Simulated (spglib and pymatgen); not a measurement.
```cif
data_Hg4N4O8
_chemical_formula_sum 'Hg4 N4 O8'
_space_group_name_H-M_alt 'P21/c'
_space_group_IT_number 14
_space_group_name_Hall '-P 2ybc'
_cell_length_a 4.66117
_cell_length_b 10.74107
_cell_length_c 6.58885
_cell_angle_alpha 90.000
_cell_angle_beta 109.739
_cell_angle_gamma 90.000
loop_
_atom_site_label
_atom_site_type_symbol
_atom_site_symmetry_multiplicity
_atom_site_Wyckoff_symbol
_atom_site_fract_x
_atom_site_fract_y
_atom_site_fract_z
_atom_site_occupancy
Hg1 Hg 4 e 0.15142 0.91827 0.14507 1
N1 N 4 e 0.34669 0.29539 0.01979 1
O1 O 4 e 0.62543 0.26234 0.10627 1
O2 O 4 e 0.27646 0.39694 0.08101 1
```

Problem. Which lines does a powder of this crystal give with Ag Kα radiation (λ = 0.560885 Å)?

Solution. Simulated powder pattern, Ag Kα, λ = 0.560885 Å (kinematic, ideal powder, no thermal factors, no anomalous dispersion; the 30 strongest lines at most, above 1 %, up to 2θ = 30°):

```tsv
2θ (°)	d (Å)	I/Imax (%)	hkl
5.99	5.371	67	(011)+(020)
7.33	4.387	17	(100)
7.92	4.060	91	(021)+(110)
8.00	4.023	100	(-1 1 1)
9.47	3.398	14	(120)
10.49	3.067	13	(-1 0 2)
10.91	2.949	18	(-1 1 2)
11.61	2.774	28	(130)
11.94	2.697	42	(121)
12.09	2.663	9.9	(-1 2 2)
13.07	2.464	20	(041)
13.74	2.344	36	(032)
13.83	2.329	19	(-1 3 2)
14.15	2.277	10	(-2 1 1)
14.61	2.205	16	(102)
14.86	2.169	14	(-2 0 2)
15.08	2.138	14	(-2 2 1)
15.84	2.035	19	(141)
15.88	2.030	24	(013)+(051)
16.00	2.016	15	(-1 2 3)
16.72	1.929	9.3	(150)+(023)
16.75	1.925	13	(-1 5 1)
17.25	1.870	20	(230)
17.44	1.850	12	(211)
18.03	1.790	11	(060)
18.34	1.760	14	(-2 4 1)+(-1 5 2)
19.10	1.690	13	(-1 4 3)
21.70	1.490	10	(053)+(071)
22.95	1.410	11	(-2 3 4)
23.44	1.381	8.8	(-2 6 2)
```

Structure: Materials Project mp-541067, relaxed with DFT. Worked out with spglib and pymatgen to 0.01 Å.
